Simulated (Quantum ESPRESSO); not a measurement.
Quantum ESPRESSO 7.5, DFT, PBE, plane waves, SSSP 1.1.2 efficiency PBE: diamond-structure Si with 1 Ge on Si sites, atoms displaced (Si15Ge), unrelaxed at the host's lattice constant, 16 atoms. Basis and mesh were picked for this test and aren't claimed converged.

```json
{
  "cell": "7.68, 7.68, 7.68 Å; 60, 60, 60°",
  "distance_to_the_nearest_atom": "2.13 to 2.32 Å",
  "task": "scf",
  "k mesh": "2×2×2",
  "ecutwfc": "45 Ry",
  "ecutrho": "360 Ry",
  "occupations": "smearing",
  "smearing": "gaussian",
  "degauss": "0.005 Ry",
  "conv_thr": "1.6e-08 Ry",
  "tprnfor": "true",
  "tstress": "false",
  "k-point pools (-nk)": "8",
  "diagonalization": "david (default)",
  "k-points computed": "8",
  "bands": "44",
  "electrons": "74",
  "G-vectors of the density": "248849",
  "FFT grid": "90×90×90"
}
```

Settings of this run: mixing_mode = plain, mixing_beta = 0.1, mixing_ndim = 8; 8 ranks.

```tsv
SCF iteration	band solver's avg # of iterations (first pass)	estimated scf accuracy (Ry)
1	3.4	0.49634322
2	1.0	0.39198281
3	2.5	0.05277094
4	8.2	0.09098017
5	2.0	0.02341307
6	2.1	0.00334049
7	11.8	0.00209583
8	2.9	0.00027967
9	4.9	0.00097663
10	2.4	0.00015981
11	2.0	0.00006868
12	2.9	0.00003051
13	2.8	0.00000592
14	2.0	0.00000119
15	3.6	0.00000014
16	4.2	0.00000023
17	2.9	0.00000025
18	3.0	0.00000008
19	1.0	0.00000006
20	2.0	5.3E-09
```

It converged after 20 SCF iterations.

Task: The cycle is slow. Which setting should be changed?

Result: This is not unique; one that fits is mixing_beta = 0.7 (default) (11 SCF iterations) or mixing_beta = 0.4 (11 SCF iterations), all else kept. The other changes of this size gave: mixing_beta = 1 (13); mixing_mode = local-TF (15); mixing_beta = 0.2 (16); mixing_mode = TF (17). The first change moves the result by: energy equal as printed, forces (largest component) 1.2 meV/Å. Counts are of single runs.
